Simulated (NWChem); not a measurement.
Isomers of C3H6OSi, each optimised at B3LYP/6-31G* with NWChem, gas phase unless a solvent is named. Flexible species stand in one conformer each, which need not be the lowest. Pople sets run with spherical d functions. Shieldings are non-relativistic GIAO values without spin-orbit effects.

A: C#CC[SiH2]O
B: C1OC[SiH2]C=1
C: O1[Si@H](C=C1)C

```
quantity                                                         A      B     C
-----------------------------------------------------------  -----  -----  ----
dipole (D), B3LYP/6-31G*                                      1.42   0.18  1.52
SMD solvation free energy in water, B3LYP/6-31G* (kcal/mol)   -3.4    0.4  -0.7
29Si shift against tetramethylsilane, PBE0/pcSseg-1 (ppm)    -20.4  -35.7  39.8
```
